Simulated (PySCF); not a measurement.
Gas-phase reaction: SnH2 + Cl2 = SnH2Cl2

Energies from PySCF (xtb for GFN2), thermal terms from the rigid-rotor harmonic-oscillator model, ideal gas at 1 bar. † marks an energy on the PBE0/def2-TZVP geometry and frequencies; other levels use their own. CCSD(T) freezes the core. All species are closed-shell singlets. Sn: scalar-relativistic def2 core potential, no spin-orbit coupling. SnH2, SnH2Cl2: computed as isolated molecules; such fragments, hydroxides, amides, oligomers or adducts are transient or little studied in the gas. CCSD(T) isn't extrapolated to the basis-set limit.

```json
[
 {"level": "CCSD(T)/def2-SVP†", "ΔH°(298 K), kJ": "-422"},
 {"level": "GFN2-xTB", "ΔH°(298 K), kJ": "…"},
 {"level": "HF/def2-TZVP†", "ΔH°(298 K), kJ": "-430"},
 {"level": "M06-2X/def2-TZVP†", "ΔH°(298 K), kJ": "-437"},
 {"level": "PBE/def2-SVP", "ΔH°(298 K), kJ": "…"},
 {"level": "PBE/def2-TZVP†", "ΔH°(298 K), kJ": "-390"},
 {"level": "PBE0/def2-QZVP†", "ΔH°(298 K), kJ": "-414"},
 {"level": "PBE0/def2-SVP†", "ΔH°(298 K), kJ": "…"},
 {"level": "r2SCAN/def2-TZVP†", "ΔH°(298 K), kJ": "…"},
 {"level": "LDA/def2-TZVP†", "ΔH°(298 K), kJ": "-422"}
]
```

**Question.** Some entries are withheld; supply them.

**Answer.** 
- GFN2-xTB, ΔH°(298 K), kJ: -214
- PBE/def2-SVP, ΔH°(298 K), kJ: -404
- PBE0/def2-SVP†, ΔH°(298 K), kJ: -428
- r2SCAN/def2-TZVP†, ΔH°(298 K), kJ: -430
